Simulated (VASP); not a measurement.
# CrTe2 with PBEsol + D3(BJ) + U: from relaxation to properties, part 8 of 11

Aim: relax CrTe2, then compute properties on the relaxed cell. The start is a computed cell from the Materials Project.

VASP 6.6.1, plane waves and PAW; the level of theory is named at each step.

Still holding for the runs below: The magnetic order is the lowest of the few collinear ones that converged above; longer or canted patterns were not tried. With U or an open f shell each start may have settled in an orbital state of its own, so the order itself isn't shown. The cell is doubled for it, so bands and modes from the zone boundary of the chemical cell fold onto Γ and the labels are those of the larger cell. The k-mesh is coarse for a metal. A U on the itinerant d states of such a compound is hard to justify; it moves the bands at the Fermi level and favours large moments.

So far. Step 8 (Second relaxation): It ends with a largest force of 0.002 eV/Å and a pressure of 0.00 GPa. The volume moved by only 0.12 %, so the volume is settled. Step 9 (Single point with fields (PBEsol + D3(BJ) + U)): In this run the pressure is 0.04 GPa, small enough to go on; single stress components reach 0.06 GPa. The relaxed cell has a = 3.847, c = 5.615 Å (conventional setting).

**10. Bands along the symmetry lines (PBEsol + D3(BJ) + U)**

Level of this step: PBEsol with D3(BJ), DFT+U (Cr d 4 eV), spin-polarised from an antiferromagnetic start; plane waves and PAW (Cr_pv, Te) (VASP).

Levels along the symmetry lines show where the bands peak and cross; KPOINTS_OPT computes them in the converged potential.

File INCAR:

```
SYSTEM = CrTe2
PREC = Accurate
ENCUT = 400
EDIFF = 1E-06
NELM = 100
ISMEAR = 0
SIGMA = 0.05
LREAL = .FALSE.
ALGO = Normal
GGA = PS
IVDW = 12
NBANDS = 43
ISPIN = 2
MAGMOM = 3.555 -3.555 -0.226 0.226 -0.226 0.226
LDAU = .TRUE.
LDAUTYPE = 2
LDAUL = 2 -1
LDAUU = 4 0
LDAUJ = 0 0
LDAUPRINT = 1
LASPH = .TRUE.
LMAXMIX = 4
LORBIT = 11
LWAVE = .FALSE.
LCHARG = .FALSE.
KPAR = 8
```

File POSCAR:

```
CrTe2
1.0
    3.8474752635      0.0000000000      0.0000000000
   -1.9237376318      3.3320113187      0.0000000000
    0.0000000000      0.0000000000     11.2292392078
Cr Te
2 4
Direct
    0.0000000000      0.0000000000      0.2500000000
    0.0000000000      0.0000000000      0.7500000000
    0.3333333300      0.6666666700      0.1123080969
    0.3333333300      0.6666666700      0.6123080969
    0.6666666700      0.3333333300      0.3876919031
    0.6666666700      0.3333333300      0.8876919031
```

File KPOINTS:

```
Automatic mesh
0
Gamma
8 8 3
0 0 0
```

File KPOINTS_OPT:

```
Line mode
16
Line-mode
Reciprocal
  0.00000000   0.00000000   0.00000000 GAMMA
  0.50000000   0.00000000   0.00000000 M

  0.50000000   0.00000000   0.00000000 M
  0.33333333   0.33333333   0.00000000 K

  0.33333333   0.33333333   0.00000000 K
  0.00000000   0.00000000   0.00000000 GAMMA

  0.00000000   0.00000000   0.00000000 GAMMA
  0.00000000   0.00000000   0.50000000 A

  0.00000000   0.00000000   0.50000000 A
  0.50000000   0.00000000   0.50000000 L

  0.50000000   0.00000000   0.50000000 L
  0.33333333   0.33333333   0.50000000 H

  0.33333333   0.33333333   0.50000000 H
  0.00000000   0.00000000   0.50000000 A

  0.50000000   0.00000000   0.50000000 L
  0.50000000   0.00000000   0.00000000 M

  0.33333333   0.33333333   0.00000000 K
  0.33333333   0.33333333   0.50000000 H
```

PAW data sets: Cr_pv and Te (PBE family, release 64).

Launch:

```bash
> mpirun -np 8 vasp_std
```

Output:

```text
[... set-up lines as in an earlier step ...]
 entering main loop
       N       E                     dE             d eps       ncg     rms          rms(c)
DAV:   1     0.332923973341E+03    0.33292E+03   -0.19725E+04  4788   0.840E+02
DAV:   2    -0.824235314396E+01   -0.34117E+03   -0.32046E+03  4629   0.244E+02
DAV:   3    -0.295447617893E+02   -0.21302E+02   -0.20684E+02  5168   0.648E+01
DAV:   4    -0.300229191783E+02   -0.47816E+00   -0.47661E+00  5037   0.940E+00
DAV:   5    -0.300407747115E+02   -0.17856E-01   -0.17850E-01  6499   0.183E+00    0.210E+01
DAV:   6    -0.351586332361E+02   -0.51179E+01   -0.27482E+01  4723   0.434E+01    0.276E+01
DAV:   7    -0.297340989811E+02    0.54245E+01   -0.13748E+01  5265   0.364E+01    0.821E+00
DAV:   8    -0.300517929335E+02   -0.31769E+00   -0.12489E+00  5165   0.426E+00    0.462E+00
DAV:   9    -0.300663739937E+02   -0.14581E-01   -0.21053E-01  5942   0.255E+00    0.235E+00
DAV:  10    -0.301002200736E+02   -0.33846E-01   -0.66632E-02  5098   0.192E+00    0.176E+00
DAV:  11    -0.301241574686E+02   -0.23937E-01   -0.24043E-02  5596   0.985E-01    0.949E-01
DAV:  12    -0.301194298771E+02    0.47276E-02   -0.83874E-03  5545   0.813E-01    0.487E-01
DAV:  13    -0.301194717834E+02   -0.41906E-04   -0.45972E-03  5490   0.558E-01    0.263E-01
DAV:  14    -0.301196827359E+02   -0.21095E-03   -0.19331E-03  5299   0.282E-01    0.684E-02
DAV:  15    -0.301197504909E+02   -0.67755E-04   -0.12460E-04  4914   0.719E-02    0.367E-02
DAV:  16    -0.301197582290E+02   -0.77381E-05   -0.21168E-05  5554   0.246E-02    0.258E-02
DAV:  17    -0.301197629772E+02   -0.47482E-05   -0.38786E-06  4964   0.118E-02    0.155E-02
DAV:  18    -0.301197648168E+02   -0.18396E-05   -0.23506E-06  4571   0.959E-03    0.239E-03
DAV:  19    -0.301197650634E+02   -0.24658E-06   -0.48564E-07  2431   0.432E-03
   1 F= -.33197476E+02 E0= -.33196367E+02  d E =-.221839E-02  mag=    -0.0000
 Start KPOINTS_OPT (optional k-point list driver)
k-point batch [1-25\144]
       N       E                     dE             ncg
DAV:   1     0.147115062977E+04   -0.20848E+05     4796
DAV:   2    -0.709021625057E+04   -0.85614E+04     4700
DAV:   3    -0.761409678700E+04   -0.52388E+03     5077
DAV:   4    -0.762611486900E+04   -0.12018E+02     4904
DAV:   5    -0.762661588577E+04   -0.50102E+00     6404
DAV:   6    -0.762662789333E+04   -0.12008E-01     4770
DAV:   7    -0.762662864622E+04   -0.75289E-03     5957
DAV:   8    -0.762662866100E+04   -0.14781E-04     4527
DAV:   9    -0.762662866181E+04   -0.81232E-06     3665
[...]
k-point batch [126-144\144]
       N       E                     dE             ncg
DAV:   1     0.858450508775E+04   -0.26833E+05     3708
DAV:   2     0.230494744729E+04   -0.62796E+04     3608
DAV:   3     0.195609408476E+04   -0.34885E+03     3961
DAV:   4     0.194923464097E+04   -0.68594E+01     3997
DAV:   5     0.194897179655E+04   -0.26284E+00     4354
DAV:   6     0.194896081990E+04   -0.10977E-01     3780
DAV:   7     0.194896010229E+04   -0.71761E-03     4499
DAV:   8     0.194896008396E+04   -0.18330E-04     3644
DAV:   9     0.194896008289E+04   -0.10707E-05     2842
DAV:  10     0.194896008283E+04   -0.65505E-07     2690
```

Run time: 3.1 min. Hardware: 8 MPI ranks of Intel Xeon Platinum 8259CL at 2.50GHz (Skylake/Cascade Lake), shared host; peak memory 4 GiB; 25 min of CPU time.

Parts of OUTCAR (step 10):

```text
   k-points           NKPTS =     25   k-points in BZ     NKDIM =     25   number of bands    NBANDS=     43

   NELECT =      48.0000    total number of electrons

atom =   1  type =  1  l = 2

 onsite density matrix

spin component  1

spin component  2

  0.0616  0.0000  0.0000  0.0523  0.0000
  0.0000  0.1050  0.0000 -0.0000  0.0523
  0.0000  0.0000  0.0225  0.0000  0.0000
  0.0523 -0.0000  0.0000  0.1050 -0.0000
  0.0000  0.0523  0.0000 -0.0000  0.0616

 occupancies and eigenvectors

  o =  0.0225  v =  0.0000  0.0000  0.0000  0.0000  0.0000 -0.0000  0.0000  1.0000  0.0000 -0.0000      0.0000  0.0000  0.0000  0.0000  0.0000  0.0000  0.0000  0.0000  0.0000  0.0000
  o =  0.0267  v =  0.0000  0.0000  0.0000  0.0000  0.0000 -0.7974  0.1578 -0.0000  0.5323 -0.2364      0.0000  0.0000  0.0000  0.0000  0.0000  0.0000  0.0000  0.0000  0.0000  0.0000
  o =  0.0267  v =  0.0000  0.0000  0.0000  0.0000  0.0000 -0.2364 -0.5323  0.0000  0.1578  0.7974      0.0000  0.0000  0.0000  0.0000  0.0000  0.0000  0.0000  0.0000  0.0000  0.0000
  o =  0.1399  v =  0.0000  0.0000  0.0000  0.0000  0.0000 -0.5322 -0.2368 -0.0000 -0.7973 -0.1581      0.0000  0.0000  0.0000  0.0000  0.0000  0.0000  0.0000  0.0000  0.0000  0.0000
  o =  0.1399  v =  0.0000  0.0000  0.0000  0.0000  0.0000  0.1581 -0.7973 -0.0000  0.2368 -0.5322      0.0000  0.0000  0.0000  0.0000  0.0000  0.0000  0.0000  0.0000  0.0000  0.0000
  o =  0.5981  v =  0.5150  0.2401 -0.0000  0.8086  0.1529  0.0000  0.0000  0.0000  0.0000  0.0000      0.0000  0.0000  0.0000  0.0000  0.0000  0.0000  0.0000  0.0000  0.0000  0.0000
  o =  0.5981  v =  0.1529 -0.8086  0.0000  0.2401 -0.5150  0.0000  0.0000  0.0000  0.0000  0.0000      0.0000  0.0000  0.0000  0.0000  0.0000  0.0000  0.0000  0.0000  0.0000  0.0000
  o =  0.8734  v =  0.0000 -0.0000 -1.0000 -0.0000  0.0000  0.0000  0.0000  0.0000  0.0000  0.0000      0.0000  0.0000  0.0000  0.0000  0.0000  0.0000  0.0000  0.0000  0.0000  0.0000
  o =  0.8829  v =  0.8086 -0.1529  0.0000 -0.5150  0.2401  0.0000  0.0000  0.0000  0.0000  0.0000      0.0000  0.0000  0.0000  0.0000  0.0000  0.0000  0.0000  0.0000  0.0000  0.0000
  o =  0.8829  v = -0.2401 -0.5150  0.0000  0.1529  0.8086  0.0000  0.0000  0.0000  0.0000  0.0000      0.0000  0.0000  0.0000  0.0000  0.0000  0.0000  0.0000  0.0000  0.0000  0.0000

atom =   2  type =  1  l = 2

 onsite density matrix

spin component  1

spin component  2

 occupancies and eigenvectors

  o =  0.0225  v = -0.0000  0.0000  1.0000  0.0000 -0.0000  0.0000  0.0000  0.0000  0.0000  0.0000      0.0000  0.0000  0.0000  0.0000  0.0000  0.0000  0.0000  0.0000  0.0000  0.0000
  o =  0.0267  v = -0.7974  0.1578 -0.0000  0.5323 -0.2363  0.0000  0.0000  0.0000  0.0000  0.0000      0.0000  0.0000  0.0000  0.0000  0.0000  0.0000  0.0000  0.0000  0.0000  0.0000
  o =  0.0267  v = -0.2363 -0.5323  0.0000  0.1578  0.7974  0.0000  0.0000  0.0000  0.0000  0.0000      0.0000  0.0000  0.0000  0.0000  0.0000  0.0000  0.0000  0.0000  0.0000  0.0000
  o =  0.1399  v = -0.5322 -0.2368 -0.0000 -0.7973 -0.1581  0.0000  0.0000  0.0000  0.0000  0.0000      0.0000  0.0000  0.0000  0.0000  0.0000  0.0000  0.0000  0.0000  0.0000  0.0000
  o =  0.1399  v =  0.1581 -0.7973 -0.0000  0.2368 -0.5322  0.0000  0.0000  0.0000  0.0000  0.0000      0.0000  0.0000  0.0000  0.0000  0.0000  0.0000  0.0000  0.0000  0.0000  0.0000
  o =  0.5981  v =  0.0000  0.0000  0.0000  0.0000  0.0000  0.5150  0.2401 -0.0000  0.8086  0.1529      0.0000  0.0000  0.0000  0.0000  0.0000  0.0000  0.0000  0.0000  0.0000  0.0000
  o =  0.5981  v =  0.0000  0.0000  0.0000  0.0000  0.0000  0.1529 -0.8086  0.0000  0.2401 -0.5150      0.0000  0.0000  0.0000  0.0000  0.0000  0.0000  0.0000  0.0000  0.0000  0.0000
  o =  0.8734  v =  0.0000  0.0000  0.0000  0.0000  0.0000  0.0000 -0.0000 -1.0000 -0.0000  0.0000      0.0000  0.0000  0.0000  0.0000  0.0000  0.0000  0.0000  0.0000  0.0000  0.0000
  o =  0.8829  v =  0.0000  0.0000  0.0000  0.0000  0.0000  0.8086 -0.1529  0.0000 -0.5150  0.2401      0.0000  0.0000  0.0000  0.0000  0.0000  0.0000  0.0000  0.0000  0.0000  0.0000
  o =  0.8829  v =  0.0000  0.0000  0.0000  0.0000  0.0000 -0.2401 -0.5150  0.0000  0.1529  0.8086      0.0000  0.0000  0.0000  0.0000  0.0000  0.0000  0.0000  0.0000  0.0000  0.0000

 E-fermi :   7.3429

 k-point     2 :       0.1250   -0.0000    0.0000
  band No.  band energies     occupation
    ...
     17       5.2894      1.00000
     18       5.7439      1.00000
     19       6.2618      1.00000
     20       6.3195      1.00000
     21       7.0318      1.00000
     22       7.3682      0.23681
     23       7.6507      0.00000
     24       7.9600      0.00000
     25       8.4835      0.00000
     26       9.6412      0.00000
    ...

 k-point     3 :       0.2500   -0.0000    0.0000
  band No.  band energies     occupation
    ...
     19       5.5219      1.00000
     20       6.0044      1.00000
     21       6.6940      1.00000
     22       6.8132      1.00000
     23       6.8561      1.00000
     24       7.3807      0.14236
     25       7.6607      0.00000
     26       9.0271      0.00000
     27       9.4695      0.00000
     28       9.9602      0.00000
    ...

 Edisp (eV)   -3.07771

  Total       0.05503     0.05503    -0.01008    -0.00000     0.00000    -0.00000
  in kB       0.61249     0.61249    -0.11222    -0.00000     0.00000    -0.00000
  external pressure =        0.37 kB  Pullay stress =        0.00 kB

 POSITION                                       TOTAL-FORCE (eV/Angst)
 -----------------------------------------------------------------------------------
      0.00000      0.00000      2.80731        -0.000000     -0.000000      0.000000
      0.00000      0.00000      8.42193        -0.000000     -0.000000      0.000000
     -0.00000      2.22134      1.26113        -0.000000      0.000000     -0.001678
     -0.00000      2.22134      6.87575        -0.000000      0.000000     -0.001678
      1.92374      1.11067      4.35349         0.000000     -0.000000      0.001678
      1.92374      1.11067      9.96810         0.000000      0.000000      0.001678
 -----------------------------------------------------------------------------------
    total drift:                               -0.000000     -0.000000      0.000000

  FREE ENERGIE OF THE ION-ELECTRON SYSTEM (eV)
  ---------------------------------------------------
  free  energy   TOTEN  =       -33.1974764121 eV

  energy  without entropy=      -33.1952580246  energy(sigma->0) =      -33.19636722

[... 12 parts as in an earlier step ...]

[... 6 further parts left out ...]
```

Spin-orbit coupling is off here; it can split and shift levels that hold much weight on Te by tenths of an eV or more.

This step gave:

```
bands    : 43
pressure : 0.03709 GPa
```

Both spin channels agree. The electronic bands at the labelled points (eV, zero at the Fermi level; # counts the bands kept in this run):

| point | #12 | #13 | #14 | #15 | #16 | #17 | #18 | #19 |
| --- | --- | --- | --- | --- | --- | --- | --- | --- |
| Γ | 0.25 | 1.05 | 1.05 | 2.25 | 2.25 | 2.27 | 3.17 | 3.17 |
| 0.53 of the way | -0.61 | -0.53 | -0.04 | 0.23 | 1.65 | 2.10 | 2.56 | 3.98 |
| M | -1.35 | -1.20 | -0.69 | -0.10 | 1.61 | 1.94 | 2.08 | 4.08 |
| 0.53 of the way | -1.71 | -1.39 | -0.79 | -0.46 | 1.79 | 1.81 | 3.07 | 3.76 |
| K | -1.22 | -1.22 | -1.20 | -1.20 | 1.79 | 1.79 | 3.12 | 4.06 |
| 0.53 of the way | -1.16 | -0.28 | -0.16 | 0.77 | 1.54 | 1.72 | 3.33 | 3.61 |
| Γ | 0.25 | 1.05 | 1.05 | 2.25 | 2.25 | 2.27 | 3.17 | 3.17 |
| 0.47 of the way | 0.33 | 0.94 | 0.94 | 1.88 | 2.32 | 2.32 | 3.16 | 3.16 |
| A | 0.74 | 0.75 | 0.75 | 0.91 | 2.40 | 2.40 | 3.15 | 3.15 |
| 0.47 of the way | -0.76 | -0.39 | 0.39 | 0.95 | 1.85 | 2.01 | 2.72 | 3.94 |
| L | -1.33 | -0.84 | -0.63 | -0.56 | 1.72 | 2.01 | 2.08 | 3.86 |
| 0.53 of the way | -1.52 | -1.18 | -1.04 | -0.33 | 1.44 | 1.57 | 3.21 | 3.78 |
| H | -1.95 | -1.95 | -0.57 | -0.57 | 1.45 | 1.45 | 3.43 | 4.10 |
| 0.53 of the way | -0.70 | -0.63 | -0.14 | 0.37 | 1.87 | 2.16 | 3.30 | 3.58 |
| A | 0.74 | 0.75 | 0.75 | 0.91 | 2.40 | 2.40 | 3.15 | 3.15 |
| jump to L | -1.33 | -0.84 | -0.63 | -0.56 | 1.72 | 2.01 | 2.08 | 3.86 |
| 0.53 of the way | -1.25 | -1.18 | -0.66 | -0.27 | 1.67 | 1.97 | 2.09 | 4.00 |
| M | -1.35 | -1.20 | -0.69 | -0.10 | 1.61 | 1.94 | 2.08 | 4.08 |
| jump to K | -1.22 | -1.22 | -1.20 | -1.20 | 1.79 | 1.79 | 3.12 | 4.06 |
| 0.47 of the way | -1.60 | -1.60 | -0.82 | -0.82 | 1.64 | 1.64 | 3.26 | 4.08 |
| H | -1.95 | -1.95 | -0.57 | -0.57 | 1.45 | 1.45 | 3.43 | 4.10 |

Of the projections kept (Cr, Te), the largest for each band there, as a share of the weight inside these atoms' spheres; weight between the spheres isn't counted:

| point | #12 | #13 | #14 | #15 | #16 | #17 | #18 | #19 |
| --- | --- | --- | --- | --- | --- | --- | --- | --- |
| Γ | Te 0.96 | Te 0.93 | Te 0.93 | Te 0.53 | Te 0.53 | Te 0.97 | Cr 0.93 | Cr 0.93 |
| M | Cr 0.51 | Te 0.62 | Te 0.87 | Te 0.90 | Cr 0.68 | Cr 0.55 | Cr 0.80 | Cr 0.96 |
| K | Cr 0.67 | Cr 0.67 | Cr 0.63 | Cr 0.63 | Cr 0.57 | Cr 0.57 | Cr 0.83 | Cr 0.91 |
| Γ | Te 0.96 | Te 0.93 | Te 0.93 | Te 0.53 | Te 0.53 | Te 0.97 | Cr 0.93 | Cr 0.93 |
| A | Te 0.88 | Te 0.91 | Te 0.91 | Te 0.87 | Te 0.59 | Te 0.59 | Cr 0.94 | Cr 0.94 |
| L | Te 0.74 | Te 0.54 | Te 0.72 | Te 0.78 | Cr 0.62 | Te 0.52 | Cr 0.79 | Cr 0.89 |

There is no gap at this level.

[end of part 8 of 11]

[Lines on the potential files, build, host, timing and source positions are cut from VASP's logs without a mark.]

[Logs are printed without paths, hosts, clocks, repeated set-up lines and the standing remarks that a program may print on its own settings, such as how far it seeks lower states.]

[Hosts, paths, dates, database ids (printed as entryN), source tags and the programs' standing remarks are cut or masked in the printed files.]

[A measured line is paired with the nearest computed mode of its activity, which favours agreement.]

[In band tables of VASP the shares of atoms and orbitals are scaled to a sum of 1 inside the atoms' spheres.]
